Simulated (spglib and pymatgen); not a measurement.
**ErZn in Pm-3m**

Space group Pm-3m (No. 221); a = 3.5079 Å, b = 3.5079 Å, c = 3.5079 Å, α = 90.00°, β = 90.00°, γ = 90.00°

```tsv
atom	site	symmetry	x	y	z
Er	1a	m-3m	0.0000	0.0000	0.0000
Zn	1b	m-3m	0.5000	0.5000	0.5000
```

**Question.** Do the factor-group analysis of the Γ-point phonons.

**Answer.** Point group m-3m, 2 atoms in the primitive cell, 6 modes. Γ = 2T1u. Acoustic: T1u. IR active: T1u. Raman active: none. Silent: none. (Labels as in phonopy's character tables, standard setting.)

The structure is the DFT-relaxed one (GGA, GGA+U or r2SCAN) of Materials Project entry mp-1660. Worked out with spglib and pymatgen to 0.01 Å.
